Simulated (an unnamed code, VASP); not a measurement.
**Cross-check of AlSe2 between VASP and the unnamed code**

Aim: how closely do two programs agree when they are given the same cell, functional and k mesh? Of the first pair: The structure shown is the start of the unnamed-code relaxation below; VASP solves that cell, so the two are compared at the walk's first step.

Program: the unnamed code. Level of theory: plane waves, with VASP 6.6.1 beside it; LDA. Results are calculated unless marked as measured.

## 1. The starting structure

The cell holds 3 atoms: 2 Se and 1 Al. Cell: a = 3.377 Å, b = 3.377 Å, c = 29.263 Å, α = 90.0°, β = 90.0°, γ = 120.0°. Vacuum lies along c. The height across the vacuum is the one that the program set for its solve, not the one typed.

## 2. The unnamed code: relaxation, LDA

The unnamed code runs on its default PAW (the set named soft_2) files.

The two programs are compared at the cell with which this relaxation starts, whose forces are those of its first step.

File input.yaml:

```yaml
crystal:
  lattice:
    - [3.377261932, 2.9e-09, 0.0]
    - [-1.6886309685, 2.9247946269, 0.0]
    - [0.0, 0.0, 18.85359552]
  atoms:
    - { symbol: Se, position: [0.0, 0.0, 0.57244298] }
    - { symbol: Se, position: [0.6666666667, 0.3333333333, 0.42755702] }
    - { symbol: Al, position: [0.3333333333, 0.6666666667, 0.5] }
  periodic: [true, true, false]
kpoints:
  mp_grid: { grid: [8, 8, 1] }
scf:
  occupations: { method: fermi_dirac, width: 0.05 }
hamiltonian:
  xc: lda
output:
  forces: true
  stress: true
  write_density: true
  write_potential: true
  elf: true
  volumetric_format: npy
relax:
  f_tol: 0.02
  max_steps: 50
  cell: {}
```

On the command line:

```sh
dft run input.yaml --threads 1 --pin off --max-ram 4096MiB --backend cpu --events-out ev --progress --plain --runs-dir out
```

Numbers of over 12 decimals in the logs are rounded to 6 here.

The program printed:

```text
Warning: crystal.periodic: the lattice vector that does not repeat stood 0.000° off the slab's normal, 18.854 Å along it as the deck builds it. The run solves the slab on a vector along the normal, 29.263 Å long, with every atom where it was (on the deck's vector they left 16.12 Å outside them, and the widest stretch free of ions among them is 1.37 Å). A fractional position that the run reports is one of the run's ce [...]
crystal.periodic: the lattice vector that does not repeat stood 0.000° off the slab's normal, 18.854 Å along it as the deck builds it. The run solves the slab on a vector along the normal, 29.263 Å long, with every atom where it was (on the deck's vector they left 16.12 Å outside them, and the widest stretch free of ions among them is 1.37 Å). A fractional position that the run reports is one of the run's cell, which [...]
Engine: dft, aarch64-unknown-linux-gnu
Pseudopotentials: kind: paw
Pseudopotential: Se, paw, valence charge 16, recommended cutoff 420 eV (normal), Se.paw
Pseudopotential: Al, paw, valence charge 3, recommended cutoff 420 eV (normal), Al.paw
Functional definition: SPW92
  exchange = slater_x
  correlation = pw_c
Crystal: 3 atoms, lattice volume = 289.056 Å³
Basis set: ecut = 420 eV, 5701 PW (Γ)
Bands: 22, of which v1, the nominal top of the filled ones, is band 18 counted from 1 (17 counted from 0)
Symmetry: 12 space group operations
Space group: P-3m1 (ITA 164), of the structure as read, at distance tolerance 6.6e-5 Å
k-points: 10 of 64
Non-local potential: Se, projectors of the file, l = 0: 2, l = 1: 2, l = 2: 3, l = 3: 1
Non-local potential: Al, projectors of the file, l = 0: 2, l = 1: 2, l = 2: 1
PAW form: soft (Blöchl's): semilocal exchange-correlation on the pseudo side does not see the compensation charge
PAW frozen core: Se, regenerated for the run's functional, and the local potential with it (the file was generated under x = pbe(κ = 0.804, μ = 0.219515), c = pbe(β = 0.066725))
PAW frozen core: Al, regenerated for the run's functional, and the local potential with it (the file was generated under x = pbe(κ = 0.804, μ = 0.219515), c = pbe(β = 0.066725))
PAW one-centre angular grid: Se, 590 points (default); XC on 64 Gauss nodes
PAW one-centre angular grid: Al, 110 points (default); XC on 64 Gauss nodes
Initial density: superposition of atomic densities (neutral atoms: chi_scale 0, normalization atom), corrected by the library's trained network
Initial wavefunctions: pseudopotential atomic-orbital guess
Functional: x = slater, c = lda
SCF iter   1: F=—  HF=-11280.366634 eV  |F-HF|=—  |Δ(HF+E_count)|=         —  Δρ=2.26e-3  dr2=8.60e-3  ethr=1.77e-3  ⟨swp⟩=15.2  Hψ=1777  notcnv=0
[...]
Crystal: 3 atoms, lattice volume = 287.590 Å³
iter 1 solved again at ethr=8.81e-8 eV; its pass at ethr=3.10e-3 eV (dr2=3.08e-5 eV) is discarded
SCF iter   1: F=—  HF=-11280.916415 eV  |F-HF|=—  |Δ(HF+E_count)|=         —  Δρ=4.60e-5  dr2=2.71e-5  ethr=8.81e-8  ⟨swp⟩=3.9  Hψ=1436  notcnv=0
preconditioner: auto → LDOS  [insulator: Δε(μ)=0.165 eV  Ē_g=10.238 eV  σ=0.050 eV  W_gap=0.60  n_scr=16 (ndim 8)  ℏωp=8.5 eV  f_vac=0.757  D(μ)=1.52/eV (n_scr^D=8)  ε∞_Penn≈1.7  β→1.0]
SCF iter   2: F=—  HF=-11280.916368 eV  |F-HF|=—  |Δ(HF+E_count)|=   4.60e-5  Δρ=5.12e-5  dr2=3.92e-5  ethr=7.73e-8  ⟨swp⟩=3.9  Hψ=477  notcnv=0
SCF iter   3: F=—  HF=-11280.916362 eV  |F-HF|=—  |Δ(HF+E_count)|=   6.48e-6  Δρ=6.18e-6  dr2=4.72e-7  ethr=7.73e-8  ⟨swp⟩=2.6  Hψ=285  notcnv=0
SCF iter   4: F=-11280.916362 eV  HF=-11280.916362 eV  |F-HF|=5.01e-9  |Δ(HF+E_count)|=   3.43e-8  Δρ=1.53e-6  dr2=5.40e-9  ethr=8.14e-11  ⟨swp⟩=12.0  Hψ=1897  notcnv=0
SCF 5 converged in 4 iterations: F = -11280.916362 eV  dr2 = 5.40e-9
relax step   5: F+E_penalty+E_count = -11280.91636199 eV  Δ(F+E_penalty+E_count) = -5.781e-5 eV  max|allowed force component| = 2.975e-3 eV/Å  Δτ_max = 0.0005 Å  P = +0.014 N/m  Ω = 287.590 Å³  energy of the carried Pulay correction = +8.117e-5 eV  fix = [c, alpha, beta]  reactions: c +0.000 N/m  (4 SCF iters, dr2 threshold 2.85e-8 eV, accepted)
Initial wavefunctions: pseudopotential atomic-orbital guess (no wavefunctions were taken with the density)
iter 1 solved again at ethr=5.68e-7 eV; its pass at ethr=3.10e-3 eV (dr2=1.99e-4 eV) is discarded
SCF iter   1: F=—  HF=-11280.916340 eV  |F-HF|=—  |Δ(HF+E_count)|=         —  Δρ=3.07e-6  dr2=1.64e-8  ethr=5.68e-7  ⟨swp⟩=5.2  Hψ=2396  notcnv=0
eigensolver tolerance schedule: the retry pair's looser diagonalisation over-reported the residual by 12088.32 of it (diagonalisation noise at an unbounded share of the residual, at the tolerance the schedule requests for it); recorded, not acted on — ethr = c·dr2/N_el stays at c = 1.0e-1
preconditioner: auto → LDOS  [insulator: Δε(μ)=0.165 eV  Ē_g=10.239 eV  σ=0.050 eV  W_gap=0.60  n_scr=16 (ndim 8)  ℏωp=8.5 eV  f_vac=0.758  D(μ)=1.52/eV (n_scr^D=8)  ε∞_Penn≈1.7  β→1.0]
SCF iter   2: F=—  HF=-11280.916293 eV  |F-HF|=—  |Δ(HF+E_count)|=   4.68e-5  Δρ=2.31e-6  dr2=4.43e-8  ethr=4.70e-11  ⟨swp⟩=5.2  Hψ=709  notcnv=0
SCF iter   3: F=—  HF=-11280.916293 eV  |F-HF|=—  |Δ(HF+E_count)|=   2.06e-8  Δρ=5.33e-7  dr2=1.39e-9  ethr=4.70e-11  ⟨swp⟩=2.8  Hψ=421  notcnv=0
SCF iter   4: F=—  HF=-11280.916293 eV  |F-HF|=—  |Δ(HF+E_count)|=  1.96e-10  Δρ=2.66e-7  dr2=6.20e-10  ethr=3.98e-12  ⟨swp⟩=3.9  Hψ=482  notcnv=0
SCF iter   5: F=-11280.916293 eV  HF=-11280.916293 eV  |F-HF|=2.55e-11  |Δ(HF+E_count)|=  7.28e-11  Δρ=4.83e-8  dr2=1.45e-11  ethr=1.00e-12  ⟨swp⟩=11.5  Hψ=1694  notcnv=0
SCF 6 converged in 5 iterations: F = -11280.916293 eV  dr2 = 1.45e-11
relax step   6: F+E_penalty+E_count = -11280.91629287 eV  Δ(F+E_penalty+E_count) = +6.912e-5 eV  max|allowed force component| = 2.981e-3 eV/Å  Δτ_max = 0.0000 Å  P = +0.010 N/m  Ω = 287.590 Å³  fix = [c, alpha, beta]  reactions: c +0.000 N/m  stress off target by 1.04e-2 N/m on what of the cell is left free  SCF on the basis re-selected at this cell (its energy is not comparable with the rows above)  (5 SCF iters)
basis re-selected at this cell: Δ(F+E_penalty+E_count) = +6.912e-5 eV, ΔP = -0.003 N/m vs the last step (what re-selecting the basis moved, of the pressure what is left beyond the Pulay correction that the steps carried, after the strain that the cell walked since its last selection, with what the two solves' SCF thresholds leave and, on support functions, any second-order correction that the steps lacked; it is no m [...]
WARN: The output density's exchange-correlation potential varies sharply where the density is thin. Do not read a vacuum level from v_tot or v_xc, or from such a field of the output density. On a cell that repeats whose density bears no net charge and no dipole along the vacuum's axis use v_es (v_loc + v_h of the components); under efield.dipole_correction with no amplitude use v_es + v_field, which holds any externa [...]
SCF converged after 5 iterations
Free energy (F): -11280.916293 eV
Harris-Foulkes:  -11280.916293 eV  (|F-HF|=2.55e-11)
Internal energy: -11280.903293 eV  (E = F + TS)
E sigma→0 (E₀):  -11280.909793 eV
Entropy (-TS):   -0.013000 eV (-4.333 meV/atom)
Fermi energy:    -6.086389 eV
--- Per-component energies (eV) ---
  E_band       = -1233.850565
  E_kinetic    = 263.749657
  E_local      = -66792.310367  (includes V_loc(G=0)·N_el)
  E_nonlocal   = -1167.887390
  E_hartree    = 33133.478632
  E_xc         = -247.590932
  E_vxc        = -227.672172  (∫ρ·V_xc dr)
  E_paw        = -4096.859055  (= ΣΔE_a)
  E_vpaw       = 423.313646  (= ΣTr[D̂ρ^β])
  E_aug_tail   = -0.001192  (compensation charges beyond the density's cutoff)
  E_ewald      = 27622.026912
  E_core_change = 4.490441  (= ΣΔE_core)
  E_smearing   = -0.013000  (= −TS)
  E_closure    = 0.000000  (closes the sum)
  Σ components = -11280.916293   (vs F -11280.916293, Δ=0.00e0)
--- Forces (eV/Å), atoms counted from 1 ---
  atom   1  Se    -0.00000000     0.00000000     0.00298071
  atom   2  Se     0.00000000    -0.00000000    -0.00298071
  atom   3  Al     0.00000000     0.00000000     0.00000000
  max |Σ_I F_I| component: 3.47e-18 eV/Å
--- 2D stress c σ (N/m, compression-positive) ---
        0.010438      -0.000000       0.000000
       -0.000000       0.010438       0.000000
        0.000000       0.000000       0.000000
  P = ½ c Tr σ = 0.0104 N/m
--- Band table (eV; the first three rows and the last of 10) ---
  k-point 0: bands = [... 14 lower, -5.3609, -5.3609, -5.0730, -5.0730, -1.9680, -0.5158, -0.1559, 0.0362]
  k-point 1: bands = [... 14 lower, -6.8493, -6.2314, -5.8512, -5.1743, -1.4859, -0.3463, -0.1611, 0.5032]
  k-point 2: bands = [... 14 lower, -8.1347, -7.3429, -6.5991, -5.6224, -1.7966, -0.7991, -0.3025, 0.8398]
  k-point 9: bands = [... 14 lower, -9.8055, -9.2159, -7.5307, -7.1848, -2.7248, -0.4277, -0.2805, 1.7474]
  the weakly bound empty levels are not read free of the cell's end (no_gap_told)
--- Relaxed structure (5 steps of the walk, 5 accepted, 1 SCFs on fresh bases) ---
  F+E_penalty+E_count = -11280.91629287 eV   max|allowed force component| = 2.981e-3 eV/Å   (the final SCF, on the basis selected at the relaxed cell)
  cell:  # Å, volume = 287.5899 Å³
    - [3.368684, 2.8860269092998023e-9, 0]
    - [-1.684342, 2.917366, 0]
    - [0, 0, 29.263243]
  atoms:
    - { symbol: Se, position: [4.249082524757284e-18, 1.7958735866808756e-18, 0.376462] }
    - { symbol: Se, position: [0.666667, 0.333333, 0.267814] }
    - { symbol: Al, position: [0.333333, 0.666667, 0.322138] }
```

Wall time 21 s (1 thread of Arm Neoverse V1, shared host); peak memory 0.43 GiB.

The column dr2 measures how far the density is from self-consistency, as an energy; F and HF (Harris–Foulkes) agree once it is small.

## 3. VASP: single point, LDA, start cell, pair 1

The same cell, functional (in two slightly different forms), mesh and smearing now go to VASP, with its own data sets.

Lines of VASP's logs that name or quote its potential files are left out.

File INCAR:

```
SYSTEM = AlSe2
PREC = Accurate
ENCUT = 400
EDIFF = 1E-06
NELM = 120
ISMEAR = -1
SIGMA = 0.05
LREAL = .FALSE.
ALGO = Normal
GGA = CA
NBANDS = 13
LORBIT = 11
LWAVE = .FALSE.
LCHARG = .FALSE.
ISIF = 2
LDIPOL = .TRUE.
IDIPOL = 3
DIPOL = 0.5 0.5 0.322
LVHAR = .TRUE.
LASPH = .TRUE.
GGA_COMPAT = .FALSE.
NELMDL = -8
```

File POSCAR:

```
AlSe2
1.0
    3.3772620000      0.0000000000      0.0000000000
   -1.6886310000      2.9247950000      0.0000000000
    0.0000000000      0.0000000000     29.2632430000
Se Al
2 1
Direct
    0.0000000000      0.0000000000      0.3688110713
    0.6666667237      0.3333334473      0.2754645820
    0.3333332763      0.6666665527      0.3221378437
```

File KPOINTS:

```
Automatic mesh
0
Gamma
8 8 1
0 0 0
```

The projector-augmented-wave data sets are Se and Al (LDA family, release 64).

On the command line:

```sh
mpirun -np 1 vasp_std
```

The program printed:

```text
[banner, memory and clock lines left out]
running    1 mpi-ranks, on    1 nodes
 distrk:  each k-point on    1 cores,    1 groups
 distr:  one band on    1 cores,    1 groups

 POSCAR found type information on POSCAR SeAl
 POSCAR found :  2 types and       3 ions
 LDA part: xc-table for (Slater(with rela. corr.)+CA(PZ))
 , standard interpolation
 POSCAR, INCAR and KPOINTS ok, starting setup
 FFT: planning ... GRIDC
 FFT: planning ... GRID_SOFT
 FFT: planning ... GRID
 WAVECAR not read
 entering main loop
       N       E                     dE             d eps       ncg     rms          rms(c)
DAV:   1     0.108041594651E+03    0.10804E+03   -0.38875E+03   260   0.617E+02
DAV:   2    -0.223892759637E+01   -0.11028E+03   -0.10209E+03   463   0.135E+02
DAV:   3    -0.133951836068E+02   -0.11156E+02   -0.11038E+02   348   0.570E+01
DAV:   4    -0.137202044508E+02   -0.32502E+00   -0.32285E+00   350   0.114E+01
DAV:   5    -0.137287768445E+02   -0.85724E-02   -0.85603E-02   353   0.184E+00
DAV:   6    -0.137291604833E+02   -0.38364E-03   -0.38351E-03   377   0.388E-01
DAV:   7    -0.137291749677E+02   -0.14484E-04   -0.14482E-04   369   0.617E-02
DAV:   8    -0.137291754611E+02   -0.49346E-06   -0.49352E-06   334   0.108E-02    0.627E+00
DAV:   9    -0.135174896785E+02    0.21169E+00   -0.21657E-01   320   0.288E+00    0.345E+00
DAV:  10    -0.134568305595E+02    0.60659E-01   -0.25197E-01   335   0.287E+00    0.594E-01
DAV:  11    -0.134554477187E+02    0.13828E-02   -0.19790E-02   335   0.962E-01    0.273E-01
DAV:  12    -0.134551805768E+02    0.26714E-03   -0.10473E-03   358   0.203E-01    0.136E-01
DAV:  13    -0.134553279776E+02   -0.14740E-03   -0.91407E-04   320   0.184E-01    0.457E-02
DAV:  14    -0.134555065384E+02   -0.17856E-03   -0.12153E-04   330   0.626E-02    0.217E-02
[...]
DAV:  18    -0.134563324547E+02   -0.53668E-04   -0.55473E-06   325   0.102E-02    0.263E-03
DAV:  19    -0.134563674408E+02   -0.34986E-04   -0.61017E-07   267   0.390E-03    0.173E-03
DAV:  20    -0.134564076012E+02   -0.40160E-04   -0.31252E-06   307   0.493E-03    0.117E-03
DAV:  21    -0.134564236118E+02   -0.16011E-04   -0.61471E-07   257   0.289E-03    0.278E-03
DAV:  22    -0.134564263433E+02   -0.27315E-05   -0.55939E-08   250   0.117E-03    0.632E-04
DAV:  23    -0.134564310740E+02   -0.47307E-05   -0.14001E-07   220   0.140E-03    0.782E-04
DAV:  24    -0.134564332146E+02   -0.21406E-05   -0.79670E-08   220   0.863E-04    0.207E-04
DAV:  25    -0.134564337114E+02   -0.49685E-06   -0.10998E-08   220   0.346E-04
   1 F= -.13456434E+02 E0= -.13442285E+02  d E =-.282972E-01
```

(Part 1 of 2 ends here.)

[Lines on the potential files, build, host, timing and source positions are cut from VASP's logs without a mark.]

[Logs are printed without paths, hosts, clocks, repeated set-up lines and the standing remarks that a program may print on its own settings, such as how far it seeks lower states.]

[Hosts, paths, dates, database ids (printed as entryN), source tags and the programs' standing remarks are cut or masked in the printed files.]

[VASP runs that did not converge can be left out without a line of their own.]
